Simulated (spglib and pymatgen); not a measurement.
Space group R32, hexagonal axes (No. 155); a = 9.384 Å, b = 9.384 Å, c = 7.399 Å, α = 90.00°, β = 90.00°, γ = 120.00°

```
atom  site  symmetry       x       y       z
----  ----  --------  ------  ------  ------
Eu      3a        32  0.0000  0.0000  0.0000
Al      9d        .2  0.0000  0.4434  0.0000
B       3b        32  0.0000  0.0000  0.5000
B       9e        .2  0.4412  0.4412  0.5000
O       9e        .2  0.8514  0.8514  0.5000
O       9e        .2  0.5902  0.5902  0.5000
O      18f         1  0.1864  0.2207  0.1928
```

**Question.** Decompose the zone-centre vibrations into irreducible representations and say which are IR or Raman active.

**Answer.** Point group 32, 20 atoms in the primitive cell, 60 modes. Γ = 7A1 + 13A2 + 20E. Acoustic: A2 + E. IR active: 12A2 + 19E. Raman active: 7A1 + 19E. Silent: none. (Labels as in phonopy's character tables, standard setting.)

The structure is the DFT-relaxed one (GGA, GGA+U or r2SCAN) of Materials Project entry mp-1019731. Analysis: spglib and pymatgen, 0.01 Å.
